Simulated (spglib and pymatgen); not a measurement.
# Tm(CoSi)$_{2}$: a form to analyse

The cell below is in an arbitrary setting: basis, origin, orientation and order of atoms are not standard.

```yaml
crystal:
  lattice:
    - [-2.25012, 0.52552, -3.04623]
    - [10.13732, -2.49839, -10.31849]
    - [-5.30464, -0.01337, 1.51653]
  atoms:
    - { symbol: Co, position: [0.64503, 0.00329, 0.79368] }
    - { symbol: Co, position: [0.14503, 0.50329, 0.29368] }
    - { symbol: Si, position: [0.26742, 0.88090, 0.67129] }
    - { symbol: Si, position: [0.52264, 0.62568, 0.41607] }
    - { symbol: Tm, position: [0.89503, 0.25329, 0.04368] }
```

**Question.** Reduce this cell to its standard setting and name the space group.

**Answer.** Tetragonal, point group 4/mmm, Pearson symbol tI10; the primitive cell holds 5 atoms. Sites, in one of the equivalent choices of origin:

Space group I4/mmm (No. 139); a = b = 3.8234 Å, c = 9.6187 Å, α = β = γ = 90.00°

| atom | site | symmetry | x | y | z |
|---|---|---|---|---|---|
| Tm | 2a | 4/mmm | 0.0000 | 0.0000 | 0.0000 |
| Co | 4d | -4m2 | 0.0000 | 0.5000 | 0.2500 |
| Si | 4e | 4mm | 0.0000 | 0.0000 | 0.3724 |

Structure: Materials Project mp-3262, relaxed with DFT. (spglib and pymatgen; tolerance 0.01 Å.)
